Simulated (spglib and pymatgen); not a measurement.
Simulated powder pattern, Cu Kα, λ = 1.54184 Å (kinematic, ideal powder, no thermal factors, no anomalous dispersion; the 14 strongest lines at most, above 1 %, up to 2θ = 90°):

```
2θ (°)  I/Imax (%)
------  ----------
17.81           41
20.00           98
23.70           74
26.32           25
28.53           43
28.60           26
30.01          100
36.07           21
37.43           25
45.98           22
48.17           23
48.63           22
50.71           29
61.17           20
```

Which structure gives this pattern?
(A) MnV2O6, C2/m (No. 12), a = 10.1171 Å, b = 3.6004 Å, c = 7.0926 Å, α = γ = 90.00°, β = 100.11°
(B) VBiO4, I4₁/a, origin choice 1 (No. 88), a = b = 5.1221 Å, c = 11.5921 Å, α = β = γ = 90.00°
(C) VBrO, Pmmn, origin choice 1 (No. 59), a = 3.4282 Å, b = 3.7769 Å, c = 8.7053 Å, α = β = γ = 90.00°
(D) YMnO3, P6₃/mmc (No. 194), a = b = 3.5821 Å, c = 11.2536 Å, α = β = 90.00°, γ = 120.00°

A, MnV2O6, C2/m (No. 12), a = 10.1171 Å, b = 3.6004 Å, c = 7.0926 Å, α = γ = 90.00°, β = 100.11°

Other candidates: YMnO3, DFT-relaxed, Materials Project mp-19227; VBiO4, DFT-relaxed, Materials Project mp-23044; VBrO, DFT-relaxed, Materials Project mp-27841.

The structure is the DFT-relaxed one (GGA, GGA+U or r2SCAN) of Materials Project entry mp-2490654. Analysis: spglib and pymatgen, 0.01 Å.
